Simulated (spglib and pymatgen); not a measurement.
Space group Cmmm (No. 65); a = 3.193 Å, b = 4.579 Å, c = 4.444 Å, α = β = γ = 90.00°

```
atom  site  symmetry       x       y       z
----  ----  --------  ------  ------  ------
Ta      2c       mmm  0.0000  0.5000  0.5000
Re      2a       mmm  0.0000  0.0000  0.0000
```

**Question.** Expand the sites to the full conventional cell.

**Answer.** 4 atoms, in fractional coordinates:

```csv
atom,x,y,z
Ta,0.0000,0.5000,0.5000
Ta,0.5000,0.0000,0.5000
Re,0.0000,0.0000,0.0000
Re,0.5000,0.5000,0.0000
```

Structure: Materials Project mp-1217894, relaxed with DFT. Analysis: spglib and pymatgen, 0.01 Å.
